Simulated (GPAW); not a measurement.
## Core-hole calculation of the O K edge in KPdO3 (Pm-3m)

Aim: the near-edge shape at the O K edge of KPdO3 (Pm-3m), and what the core hole does to it.

Program: GPAW 26.7.0. Level of theory: X-ray absorption from dipole matrix elements to empty bands, plane-wave PAW RPBE. Results are calculated unless marked as measured.

### Step 1. Starting point

Symmetry: Pm-3m, No. 221, cubic system. The conventional cell has a = 4.070 Å, b = 4.070 Å, c = 4.070 Å, α = 90.00°, β = 90.00°, γ = 90.00°. Pd has 6 O at 2.04 Å nearest. Nearest to K lie 12 O at 2.88 Å. O has 2 Pd at 2.04 Å and 4 K at 2.88 Å nearest. Farther neighbours and most contacts between anions are not listed.

As a file:

```cif
data_structure
_symmetry_space_group_name_H-M 'Pm-3m'
_symmetry_Int_Tables_number 221
_cell_length_a 4.0701
_cell_length_b 4.0701
_cell_length_c 4.0701
_cell_angle_alpha 90.000
_cell_angle_beta 90.000
_cell_angle_gamma 90.000
_cell_volume 67.42
loop_
_atom_site_label
_atom_site_type_symbol
_atom_site_symmetry_multiplicity
_atom_site_Wyckoff_symbol
_atom_site_fract_x
_atom_site_fract_y
_atom_site_fract_z
_atom_site_occupancy
Pd1 Pd 1 b 0.50000 0.50000 0.50000 1
K1 K 1 a 0.00000 0.00000 0.00000 1
O1 O 3 c 0.00000 0.50000 0.50000 1
```

### Step 2. The field without a hole

The ground state comes first: it tells whether the system has a gap, which decides how the excited electron is treated.

File scf.py:

```python
import numpy as np
from ase import Atoms
from ase.parallel import parprint, paropen
from gpaw import GPAW, PW, FermiDirac, Mixer, MixerDif, setup_paths
from gpaw.test import gen
setup_paths.insert(0, '.')
gen('O', name='nch1s', xcname='RPBE', corehole=(1, 0, 0), write_xml=True)
from gpaw.mpi import world
world.barrier()

atoms = Atoms('PdKO3',
    cell=[[4.070076, 0, 0],
     [0, 4.070076, 0],
     [0, 0, 4.070076]],
    scaled_positions=[[0.5, 0.5, 0.5],
     [0, 0, 0],
     [0, 0.5, 0.5],
     [0.5, 0, 0.5],
     [0.5, 0.5, 0]],
    pbc=True)
atoms.calc = calc = GPAW(legacy_gpaw=True, mode=PW(500, force_complex_dtype=True), xc='RPBE', setups={2: 'nch1s'},
    kpts={'size': (6, 6, 6), 'gamma': True}, occupations=FermiDirac(0.05),
    charge=0, mixer=Mixer(0.1, 5, 50), maxiter=150,
    convergence={'density': 0.0001, 'eigenstates': 1e-6}, txt='scf.txt')
energy = atoms.get_potential_energy() + calc.get_reference_energy()
ef = calc.get_fermi_level()
out = dict(energy=energy, fermi=ef, forces=atoms.get_forces().tolist())
parprint(f'all-electron energy {energy:.4f} eV, Fermi level {ef:.4f} eV')
ev = np.array([[calc.get_eigenvalues(k, s) for k in range(len(calc.get_ibz_k_points()))] for s in range(calc.get_number_of_spins())])
out['homo'], out['lumo'], out['counts'] = ev[ev < ef].max(), ev[ev > ef].min(), sorted(set((ev < ef).sum((0, 2)).tolist()))
out['filled'] = (ev[:, 0] < ef).sum(1).tolist()
import json
with paropen('out.json', 'w') as f:
    json.dump(out, f)
```

Started as:

```console
OMP_NUM_THREADS=1 mpirun -n 4 gpaw python scf.py
```

Numbers of over 12 decimals in the logs are rounded to 6 here.

The log of the run:

```text
Input parameters:
  convergence: {density: 0.0001,
                eigenstates: 1e-06}
  kpts: {gamma: True,
         size: (6, 6, 6)}
  maxiter: 150
  mixer: {backend: pulay,
          beta: 0.1,
          method: separate,
          nmaxold: 5,
          weight: 50}
  mode: {ecut: 500.0,
         force_complex_dtype: True,
         name: pw}
  occupations: {fixmagmom: False,
                name: fermi-dirac,
                width: 0.05}
  setups: {2: nch1s}
  xc: RPBE

Initialize ...

[... PAW data sets ...]

Reference energy: -159751.446721  # eV

Spin-paired calculation

[... convergence settings ...]
Symmetries present (total): 16
  [... symmetry matrices ...]

216 k-points: 6 x 6 x 6 Monkhorst-Pack grid + [1/12,1/12,1/12]
40 k-points in the irreducible part of the Brillouin zone
       k-points in crystal coordinates                weights
   0:     0.00000000    0.00000000    0.00000000          1/216
   1:     0.00000000    0.16666667    0.00000000          4/216
   2:     0.00000000    0.16666667    0.16666667          4/216
   3:     0.00000000    0.33333333    0.00000000          4/216
   4:     0.00000000    0.33333333    0.16666667          8/216
   5:     0.00000000    0.33333333    0.33333333          4/216
   6:     0.00000000    0.50000000    0.00000000          2/216
   7:     0.00000000    0.50000000    0.16666667          4/216
   8:     0.00000000    0.50000000    0.33333333          4/216
   9:     0.00000000    0.50000000    0.50000000          1/216
          ...
  39:     0.50000000    0.50000000    0.50000000          1/216

Wave functions: Plane wave expansion
  Cutoff energy: 500.000 eV
  Number of coefficients (min, max): 1686, 1743
  Pulay-stress correction: 0.000000 eV/Ang^3 (de/decut=0.000000)
  Using FFTW library
  Wavefunction extrapolation:
    Improved wavefunction reuse through dual PAW basis

Occupation numbers: Fermi-Dirac:
  width: 0.0500  # eV

Eigensolver
   Davidson(niter=2)

Densities:
  Coarse grid: 21*21*21 grid
  Fine grid: 42*42*42 grid
  Total Charge: 0.000000

Density mixing:
  Method: separate
  Backend: pulay
  Linear mixing parameter: 0.1
  old densities: 5
  Width of damping distribution: 1.1
  Damping of long wavelength oscillations: 50

[... Hamiltonian set-up ...]
Number of atoms: 5
Number of atomic orbitals: 29
Number of bands in calculation: 29
Number of valence electrons: 43
Bands to converge: occupied

... initialized

Initializing position-dependent things.

Density initialized from atomic densities
Creating initial wave functions:
  29 bands from LCAO basis set

Positions:
   0 Pd     2.035038    2.035038    2.035038    ( 0.0000,  0.0000,  0.0000)
   1 K      0.000000    0.000000    0.000000    ( 0.0000,  0.0000,  0.0000)
   2 O      0.000000    2.035038    2.035038    ( 0.0000,  0.0000,  0.0000)
   3 O      2.035038    0.000000    2.035038    ( 0.0000,  0.0000,  0.0000)
   4 O      2.035038    2.035038    0.000000    ( 0.0000,  0.0000,  0.0000)

Unit cell:
           periodic     x           y           z      points  spacing
  1. axis:    yes    4.070076    0.000000    0.000000    21     0.1938
  2. axis:    yes    0.000000    4.070076    0.000000    21     0.1938
  3. axis:    yes    0.000000    0.000000    4.070076    21     0.1938

  Lengths:   4.070076   4.070076   4.070076
  Angles:   90.000000  90.000000  90.000000

Effective grid spacing dv^(1/3) = 0.1938

iter:   1   -36.517599
iter:   2   -24.396080   -0.60  -0.96
iter:   3   -21.829560   -0.06  -1.13
iter:   4   -20.683225   -0.82  -1.44
iter:   5   -19.550857   -1.91  -1.31
iter:   6   -19.395529   -2.10  -1.76
iter:   7   -19.414916   -3.27  -2.21
iter:   8   -19.430683   -2.36  -2.07
iter:   9   -19.399690   -3.12  -2.18
iter:  10   -19.399493   -4.52  -2.86
iter:  11   -19.400756c  -4.37  -2.85
iter:  12   -19.399890c  -4.82  -2.92
iter:  13   -19.399538c  -5.45  -2.92
iter:  14   -19.399317c  -5.10  -2.95
iter:  15   -19.399192c  -5.41  -3.06
iter:  16   -19.399178c  -6.49c -3.36
iter:  17   -19.399157c  -6.17c -3.40
iter:  18   -19.399124c  -5.41  -3.53
iter:  19   -19.399126c  -6.56c -3.94
iter:  20   -19.399125c  -7.87c -4.12c

Converged after 20 iterations.

Dipole moment: (-0.000000, 0.000000, -0.000000) |e|*Ang

Energy contributions relative to reference atoms: (reference = -159751.446721)

Kinetic:         -2.240078
Potential:       -2.135558
External:        +0.000000
XC:             -14.335830
Entropy (-ST):   -0.078323
Local:           -0.648497
SIC:             +0.000000
--------------------------
Free energy:    -19.438287
Extrapolated:   -19.399125

Showing only first 2 kpts
 Kpt  Band  Eigenvalues  Occupancy
  0    19      2.70674    2.00000
  0    20      2.70674    2.00000
  0    21      2.97527    2.00000
  0    22      2.97527    2.00000

  1    19      2.79483    2.00000
  1    20      2.79485    2.00000
  1    21      3.13619    1.99992
  1    22      3.13620    1.99992

Fermi level: 3.64467

No gap
No difference between direct/indirect transitions

Forces in eV/Ang:
  0 Pd    0.00000    0.00000    0.00000
  1 K    -0.00000    0.00000    0.00000
  2 O    -0.00000    0.00000    0.00000
  3 O     0.00000    0.00000    0.00000
  4 O     0.00000    0.00000    0.00000
Scalar-relativistic atomic RPBE calculation for O (Oxygen, Z=8)
Core hole in 1s state (1s occupation: 2.0)
300 radial gridpoints.
|------------------------------------------------|
|------------------------------------------------|
[... the atom generator's iteration count ...]

Energy contributions:
-------------------------
Kinetic:      +74.967971
XC:            -8.356876
Potential:   -141.689200
-------------------------
Total:        -75.078106

state      eigenvalue         ekin         rmax
-----------------------------------------------
1s^2.0 :   -18.930403    29.206976        0.129
2s^2.0 :    -0.883499     3.220853        0.871
2p^4.0 :    -0.330146     2.528078        0.822
-----------------------------------------------
(units: Bohr and Hartree)

Generating PAW setup
Kinetic energy of the core from tauc = 58.460806
Cutoffs:
rc(s)=1.300
rc(p)=1.130
rc(d)=1.170
rc(vbar)=1.300
rc(comp)=1.260
rc(nct)=1.300

Kinetic energy of the core states: 58.413952
Charge: 0.0
Core electrons: 2.0
Valence electrons: 6.0
Pseudo-core charge: 0.000730
Shape function alpha=6.299
Pseudo-electron charge 5.686458
state    eigenvalue         norm
--------------------------------
2s(2) :    -0.883499     1.082694
*s    :     0.116501
2p(4) :    -0.330146     0.880085
*p    :     0.669854
*d    :     0.000000
--------------------------------

Diagonalizing with gridspacing h=0.050

state   all-electron     PAW
-------------------------------
2s:      -0.883499    -0.884611
2p:      -0.330146    -0.333898
*d:                    0.049600
*f:                    0.077138
-------------------------------
all-electron energy -159770.8458 eV, Fermi level 3.6447 eV
```

The job ended after 12 s (4 MPI ranks of Intel Xeon Platinum 8488C (Sapphire Rapids), shared host; peak memory 0.2 GiB).

The mesh shows no gap, so the system is treated as a metal and the core electron is put at the Fermi level (neutral cell).

### Step 3. Spectrum without a core hole, O atom 3

This cheap baseline ignores the attraction of the hole: it shows the absorber's empty states as they are in the ground state. The data set with a hole of occupation 0 only carries the core orbital.

The absorber has 2 Pd at 2.04 Å (linear, site symmetry 4/mmm).

File xas.py:

```python
import numpy as np
from ase import Atoms
from ase.parallel import parprint, paropen
from gpaw import GPAW, PW, FermiDirac, Mixer, MixerDif, setup_paths
from gpaw.test import gen
setup_paths.insert(0, '.')
gen('O', name='nch1s', xcname='RPBE', corehole=(1, 0, 0), write_xml=True)
from gpaw.mpi import world
world.barrier()

atoms = Atoms('PdKO3',
    cell=[[4.070076, 0, 0],
     [0, 4.070076, 0],
     [0, 0, 4.070076]],
    scaled_positions=[[0.5, 0.5, 0.5],
     [0, 0, 0],
     [0, 0.5, 0.5],
     [0.5, 0, 0.5],
     [0.5, 0.5, 0]],
    pbc=True)
atoms.calc = calc = GPAW(legacy_gpaw=True, mode=PW(500, force_complex_dtype=True), xc='RPBE', setups={2: 'nch1s'},
    kpts={'size': (8, 8, 8), 'gamma': True}, occupations=FermiDirac(0.1),
    charge=0, mixer=Mixer(0.1, 5, 50), maxiter=150,
    convergence={'density': 0.0001, 'eigenstates': 1e-6}, txt='scf.txt')
energy = atoms.get_potential_energy() + calc.get_reference_energy()
ef = calc.get_fermi_level()
out = dict(energy=energy, fermi=ef, forces=atoms.get_forces().tolist())
parprint(f'all-electron energy {energy:.4f} eV, Fermi level {ef:.4f} eV')
ev = np.array([[calc.get_eigenvalues(k, s) for k in range(len(calc.get_ibz_k_points()))] for s in range(calc.get_number_of_spins())])
out['homo'], out['lumo'], out['counts'] = ev[ev < ef].max(), ev[ev > ef].min(), sorted(set((ev < ef).sum((0, 2)).tolist()))
out['filled'] = (ev[:, 0] < ef).sum(1).tolist()

from ase.units import Ha
from gpaw.xas import dipole_matrix_elements
nb = int(calc.get_number_of_electrons() / 2) + 48
top, nb = nb, nb + 8 + nb // 12
nscf = calc.fixed_density(kpts={'size': (7, 7, 7), 'gamma': True}, nbands=nb,
    convergence={'bands': top, 'eigenstates': 5e-3}, maxiter=60, txt='nscf.txt')
cell = atoms.cell.array
ops = [cell.T @ U.T @ np.linalg.inv(cell.T) for U in nscf.wfs.kd.symmetry.op_scc]
E = np.arange(-25, 34, 0.1)
fwhm = np.interp(E, [4, 25], [0.9, 3.5])
Y, X, zero, highest = 0, 0, 1e9, 1e9
for spin in range(nscf.get_number_of_spins()):
    wfs = nscf.wfs
    mine = wfs.bd.get_slice()  # this rank's bands
    A = dipole_matrix_elements(wfs.setups[2])
    eps = np.zeros((wfs.kd.nibzkpts, nb))
    d = np.zeros((3, A.shape[1], wfs.kd.nibzkpts, nb), complex)
    for kpt in wfs.kpt_u:
        if kpt.s == spin and 2 in kpt.P_ani:
            eps[kpt.k, mine] = kpt.eps_n * Ha
            d[:, :, kpt.k, mine] = (kpt.weight * wfs.nspins / 2) ** 0.5 * np.inner(A, kpt.P_ani[2])
    world.sum(eps)
    world.sum(d)
    T = np.einsum('amkn,bmkn->abkn', d, d.conj()).real
    T = sum(np.einsum('ai,ijkn,bj->abkn', R, T, R) for R in ops) / len(ops)
    empty = eps > ef
    zero, highest = min(zero, eps[empty].min()), min(highest, eps[:, top - 1].min())
    lines = [(eps, T, empty)] if spin == 0 else lines + [(eps, T, empty)]
for eps, T, empty in lines:
    f = np.einsum('aakn->akn', T).reshape(3, -1)
    x = eps.ravel() - zero
    w = np.interp(x, E, fwhm) / 2.35482
    g = np.exp(-0.5 * ((E[:, None] - x) / w) ** 2) / (w * (2 * np.pi) ** 0.5)
    Y = Y + (f * empty.ravel()) @ g.T
    X = X + (f * ~empty.ravel()) @ g.T
out.update(E=E.round(2).tolist(), xas=Y.tolist(), xes=X.tolist(), zero=zero, valid=highest - zero, nk=len(eps), nb=nb)
for i in range(0, len(E), 10):
    parprint(f'{E[i]:7.2f}', *(f'{v:10.3e}' for v in Y[:, i]))
import json
with paropen('out.json', 'w') as f:
    json.dump(out, f)
```

Started as:

```console
OMP_NUM_THREADS=1 mpirun -n 4 gpaw python xas.py
```

The log of the run:

```text
Input parameters:
  convergence: {density: 0.0001,
                eigenstates: 1e-06}
  kpts: {gamma: True,
         size: (8, 8, 8)}
  maxiter: 150
  mixer: {backend: pulay,
          beta: 0.1,
          method: separate,
          nmaxold: 5,
          weight: 50}
  mode: {ecut: 500.0,
         force_complex_dtype: True,
         name: pw}
  occupations: {fixmagmom: False,
                name: fermi-dirac,
[...]
*p    :     0.669854
*d    :     0.000000
--------------------------------

Diagonalizing with gridspacing h=0.050

state   all-electron     PAW
-------------------------------
2s:      -0.883499    -0.884611
2p:      -0.330146    -0.333898
*d:                    0.049600
*f:                    0.077138
-------------------------------
all-electron energy -159770.8189 eV, Fermi level 3.6818 eV
[...]
32.00  4.900e-05  7.022e-05  7.022e-05
  33.00  5.741e-05  7.312e-05  7.312e-05
[key lines of the parts left out:]
Converged after 16 iterations.
Dipole moment: (-0.000000, -0.000000, -0.000000) |e|*Ang
Free energy:    -19.512254
Fermi level: 3.68180
```

Wall time 26 s (4 MPI ranks); peak memory 0.28 GiB.

The O K spectrum, O atom 3, no core hole (energy from the lowest empty level; intensity scaled to a mean of 1 over the first 20 eV):

```tsv
E (eV)	intensity
-2.0	0.00
-1.5	0.00
-1.0	0.10
-0.5	1.46
0.0	4.24
0.5	3.03
1.0	1.45
1.5	1.00
2.0	1.25
2.5	1.59
3.0	1.57
3.5	1.35
4.0	0.79
4.5	0.13
5.0	0.00
5.5	0.00
6.0	0.00
6.5	0.01
7.0	0.04
7.5	0.10
8.0	0.22
8.5	0.42
9.0	0.74
9.5	1.11
10.0	1.36
10.5	1.47
11.0	1.53
11.5	1.51
12.0	1.38
12.5	1.27
13.0	1.27
13.5	1.37
14.0	1.49
14.5	1.56
15.0	1.56
15.5	1.50
16.0	1.36
16.5	1.12
17.0	0.86
17.5	0.64
18.0	0.50
18.5	0.43
19.0	0.41
19.5	0.43
20.0	0.48
20.5	0.56
21.0	0.66
21.5	0.77
22.0	0.88
22.5	0.95
23.0	0.98
23.5	0.96
24.0	0.87
24.5	0.75
25.0	0.61
25.5	0.49
26.0	0.39
26.5	0.33
27.0	0.32
27.5	0.34
28.0	0.38
28.5	0.44
29.0	0.51
29.5	0.57
30.0	0.63
30.5	0.69
31.0	0.74
31.5	0.78
32.0	0.81
```

Main maxima below 24 eV (height): 0.1 eV (4.37), 2.7 eV (1.60), 11.2 eV (1.53), 14.8 eV (1.57) and 23.0 eV (0.98). A K edge sees empty p states; the first features are O p mixed into the empty d states of the Pd neighbours, and the broad ones above probably into the cations' higher empty bands.

The same matrix elements for filled bands give the O K emission of O atom 3 (ground-state approximation; energy from the lowest empty level, largest value 1):

```tsv
E (eV)	emission
-24.00	0.00
-23.25	0.00
-22.50	0.00
-21.75	0.00
-21.00	0.00
-20.25	0.00
-19.50	0.00
-18.75	0.00
-18.00	0.00
-17.25	0.00
-16.50	0.00
-15.75	0.00
-15.00	0.00
-14.25	0.00
-13.50	0.00
-12.75	0.00
-12.00	0.00
-11.25	0.00
-10.50	0.00
-9.75	0.00
-9.00	0.00
-8.25	0.00
-7.50	0.00
-6.75	0.06
-6.00	0.15
-5.25	0.17
-4.50	0.28
-3.75	0.28
-3.00	0.16
-2.25	0.09
-1.50	0.52
-0.75	0.98
0.00	0.56
0.75	0.03
1.50	0.00
2.25	0.00
3.00	0.00
```

Emission maxima: -4.2 eV (0.33) and -0.6 eV (1.00).

### Step 4. Reference energy of the supercell

The photon energy needs a difference of total energies, so the cell and mesh of the coming hole run are first run without a hole.

Edit scf.py of step 2 so:

```diff
@@ -10,9 +10,14 @@
 
-atoms = Atoms('PdKO3',
-    cell=[[4.070076, 0, 0],
-     [0, 4.070076, 0],
-     [0, 0, 4.070076]],
-    scaled_positions=[[0.5, 0.5, 0.5],
+atoms = Atoms('Pd2K2O6',
+    cell=[[4.070076, 0, 4.070076],
+     [0, 4.070076, 4.070076],
+     [0, -4.070076, 4.070076]],
+    scaled_positions=[[0.5, 0.25, 0.75],
+     [0.5, 0.75, 0.25],
      [0, 0, 0],
      [0, 0.5, 0.5],
+     [0, 0.5, 0],
+     [0, 0, 0.5],
+     [0.5, 0, 0],
+     [0.5, 0.5, 0.5],
      [0.5, 0, 0.5],
@@ -20,4 +25,4 @@
     pbc=True)
-atoms.calc = calc = GPAW(legacy_gpaw=True, mode=PW(500, force_complex_dtype=True), xc='RPBE', setups={2: 'nch1s'},
-    kpts={'size': (6, 6, 6), 'gamma': True}, occupations=FermiDirac(0.05),
+atoms.calc = calc = GPAW(legacy_gpaw=True, mode=PW(500, force_complex_dtype=True), xc='RPBE', setups={4: 'nch1s'},
+    kpts={'size': (6, 6, 6), 'gamma': True}, occupations=FermiDirac(0.1),
     charge=0, mixer=Mixer(0.1, 5, 50), maxiter=150,
```

Started as:

```console
OMP_NUM_THREADS=1 mpirun -n 4 gpaw python scf.py
```

The log of the run:

```text
Input parameters:
  convergence: {density: 0.0001,
                eigenstates: 1e-06}
  kpts: {gamma: True,
         size: (6, 6, 6)}
  maxiter: 150
  mixer: {backend: pulay,
          beta: 0.1,
          method: separate,
          nmaxold: 5,
          weight: 50}
  mode: {ecut: 500.0,
         force_complex_dtype: True,
         name: pw}
  occupations: {fixmagmom: False,
                name: fermi-dirac,
[...]
2s(2) :    -0.883499     1.082694
*s    :     0.116501
2p(4) :    -0.330146     0.880085
*p    :     0.669854
*d    :     0.000000
--------------------------------

Diagonalizing with gridspacing h=0.050

state   all-electron     PAW
-------------------------------
2s:      -0.883499    -0.884611
2p:      -0.330146    -0.333898
*d:                    0.049600
*f:                    0.077138
-------------------------------
all-electron energy -319541.6283 eV, Fermi level 3.6816 eV
[key lines of the parts left out:]
Converged after 16 iterations.
Dipole moment: (-0.000000, 0.000000, -0.000000) |e|*Ang
Free energy:    -39.015080
Fermi level: 3.68159
```

Wall time 43 s (4 MPI ranks); peak memory 0.29 GiB; 2.8 min of CPU time.

Reference energy: -319541.628 eV with the cores included.

(Part 1 of 3 ends here.)

[Banner, clock and machine lines of the logs are left out without a mark of their own.]

[Logs are printed without paths, hosts, clocks, repeated set-up lines and the standing remarks that a program may print on its own settings, such as how far it seeks lower states.]

[Hosts, paths, dates, database ids (printed as entryN), source tags and the programs' standing remarks are cut or masked in the printed files.]

[Lists of maxima count a maximum above −3 eV only where it reaches 4 % of the highest in the window and stands out from its surroundings by 2 % of it (1.5 % where it reaches 55 %); shoulders and weaker maxima are passed over, and of the rest the first, up to two pre-edge ones and the few strongest are named.]
